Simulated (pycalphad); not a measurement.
Computed with pycalphad from the COST 507 light-alloy database (1999), at 1 atm. No gas phase is included, though pure Zn would boil below 1450 K. The data set is of 1999 and partly superseded. Amounts are mole fractions of atoms.

### Question
Give the equilibrium state of Cr-57.53Zn (at.%) at 490 K.

### Answer
CRZN13, fraction 0.620, with 92.9 Zn at.%; bcc, fraction 0.380, with <0.01 Zn at.%.

### Question
Give the equilibrium state of Cr-57.53Zn (at.%) at 1450 K.

### Answer
liquid, fraction 0.699, with 82.3 Zn at.%; bcc, fraction 0.301, with <0.01 Zn at.%.

Database names, with the compositions (at.%) that they take in these runs: CRZN13: Zn 93 Cr 7.
